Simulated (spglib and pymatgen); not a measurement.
Space group Cc (No. 9); a = 7.653 Å, b = 7.623 Å, c = 16.306 Å, α = γ = 90.00°, β = 92.17°

```csv
atom,site,symmetry,x,y,z
Zn,4a,1,0.3660,0.3083,0.3809
Zn,4a,1,0.4566,0.6011,0.0968
P,4a,1,0.0469,0.5199,0.1242
P,4a,1,0.2801,0.7127,0.3526
P,4a,1,0.2671,0.0205,0.2407
P,4a,1,0.0406,0.2282,0.4885
O,4a,1,0.1052,0.7364,0.3870
O,4a,1,0.1357,0.0062,0.1722
O,4a,1,0.4834,0.1501,0.5910
O,4a,1,0.0032,0.0377,0.4990
O,4a,1,0.3353,0.5333,0.3305
O,4a,1,0.2362,0.5427,0.1414
O,4a,1,0.2360,0.1412,0.3099
O,4a,1,0.2233,0.2877,0.4767
O,4a,1,0.4211,0.1978,0.9147
O,4a,1,0.3041,0.1731,0.7732
O,4a,1,0.4687,0.1714,0.0654
O,4a,1,0.4540,0.0691,0.2066
```

Task: How many optical modes are there at Γ, of which symmetry, and which show in IR and Raman spectra?

Result: Point group m, 36 atoms in the primitive cell, 108 modes. Γ = 54A' + 54A''. Acoustic: 2A' + A''. IR active: 52A' + 53A''. Raman active: 52A' + 53A''. Silent: none. (Labels as in phonopy's character tables, standard setting.)

Coordinates from mp-558930 of the Materials Project (computed, not measured). Worked out with spglib and pymatgen to 0.01 Å.
